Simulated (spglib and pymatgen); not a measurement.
**SrTb2O4: a form to analyse**

Space group Pnma (No. 62); a = 10.0880 Å, b = 3.4316 Å, c = 11.9640 Å, α = 90.00°, β = 90.00°, γ = 90.00°

```
atom  site  symmetry       x       y       z
----  ----  --------  ------  ------  ------
Sr      4c       .m.  0.2483  0.2500  0.6496
Tb      4c       .m.  0.0762  0.2500  0.3886
Tb      4c       .m.  0.0791  0.2500  0.8884
O       4c       .m.  0.0736  0.2500  0.0780
O       4c       .m.  0.0140  0.7500  0.2833
O       4c       .m.  0.3727  0.2500  0.0194
O       4c       .m.  0.2876  0.2500  0.3231
```

Primitive lattice vectors (Å):
```
10.0880   0.0000   0.0000
 0.0000   3.4316   0.0000
 0.0000   0.0000  11.9640
```

**Question.** Compute the reciprocal basis b1, b2, b3 (a_i·b_j = 2π δ_ij).

**Answer.** rows in 1/Å:
```
0.6228  0.0000  0.0000
0.0000  1.8310  0.0000
0.0000  0.0000  0.5252
```

Zone volume 0.5989 Å⁻³.

**Question.** How many irreducible k-points remain of a Γ-centred 6×14×4 mesh, with time reversal?

**Answer.** 96 of 336.

Coordinates from mp-18042 of the Materials Project (computed, not measured). (spglib and pymatgen; tolerance 0.01 Å.)
